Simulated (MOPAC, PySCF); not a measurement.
C$_{3}$H$_{4}$O, SMILES `C1[C@@H]2O[C@H]12`, neutral singlet in the gas phase. 

Z-matrix (Å, degrees):
```
C
H 1 1.0751
C 1 1.4183 2 134.81
H 3 1.0751 1 134.81 2 0.00
O 1 1.4476 2 124.42 3 81.01
C 1 1.4992 2 139.03 5 -178.31
H 6 1.0864 1 119.02 2 -125.68
H 6 1.0865 7 116.36 1 -147.25
```
Charge 0, spin multiplicity 1.

All levels are single points at this geometry (B3LYP-D3(BJ)/def2-TZVP); Pople sets use spherical d functions. Orbital energies aren't observables, and empty levels follow the basis.

```
level                            HOMO (eV)  LUMO (eV)  gap (eV)  dipole (D)  vertical IE, Delta-SCF (eV)
-------------------------------  ---------  ---------  --------  ----------  ---------------------------
B3LYP-D3(BJ)/def2-TZVP in PySCF      -6.48       1.38      7.86        2.41                            –
PBE-D3(BJ)/def2-TZVP in PySCF        -5.22       0.56      5.78        2.24                            –
B3LYP/6-311+G** in PySCF             -6.53       0.27      6.81        2.60                            –
BP86/6-31G* in PySCF                 -4.89       1.02      5.91        2.26                            –
PBE/6-31G* in PySCF                  -4.77       1.13      5.90        2.23                         8.80
HF/6-31G* in PySCF                   -9.91       6.59     16.51        2.84                         8.25
PM3 in MOPAC                        -10.40       1.81     12.21        2.25                            –
PM6 in MOPAC                         -9.82       1.23     11.04        2.71                            –
PM7 in MOPAC                        -10.01       1.26     11.27        2.36                            –
```
